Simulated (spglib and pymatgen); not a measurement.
**LuZn$_{12}$ in I4/mmm**

```cif
data_Lu2Zn24
_chemical_formula_sum 'Lu2 Zn24'
_space_group_name_H-M_alt 'I4/mmm'
_space_group_IT_number 139
_space_group_name_Hall '-I 4 2'
_cell_length_a 8.76585
_cell_length_b 8.76585
_cell_length_c 5.04609
_cell_angle_alpha 90.000
_cell_angle_beta 90.000
_cell_angle_gamma 90.000
loop_
_atom_site_label
_atom_site_type_symbol
_atom_site_symmetry_multiplicity
_atom_site_Wyckoff_symbol
_atom_site_fract_x
_atom_site_fract_y
_atom_site_fract_z
_atom_site_occupancy
Lu1 Lu 2 a 0.00000 0.00000 0.00000 1
Zn1 Zn 8 f 0.25000 0.25000 0.25000 1
Zn2 Zn 8 i 0.00000 0.35382 0.00000 1
Zn3 Zn 8 j 0.00000 0.21511 0.50000 1
```

Problem. What layers does a cut along (101) meet, and what is the surface unit cell?

Solution. Surface mesh 6.692 Å × 6.692 Å, angle 98.2°, area 44.33 Å². The stacking repeats (up to a lateral shift) every 4.373 Å. Layers (atoms within 0.1 Å grouped), per mesh:

| layer | height (Å) | atoms | gap to next (Å) |
|---|---|---|---|
| 1 | 0.00 | Lu Zn4 | 1.25 |
| 2 | 1.25 | Zn | 0.30 |
| 3 | 1.55 | Zn | 0.64 |
| 4 | 2.19 | Zn4 | 0.64 |
| 5 | 2.83 | Zn | 0.30 |
| 6 | 3.13 | Zn | 1.25 |

Coordinates from mp-1104393 of the Materials Project (computed, not measured). Analysis: spglib and pymatgen, 0.01 Å.
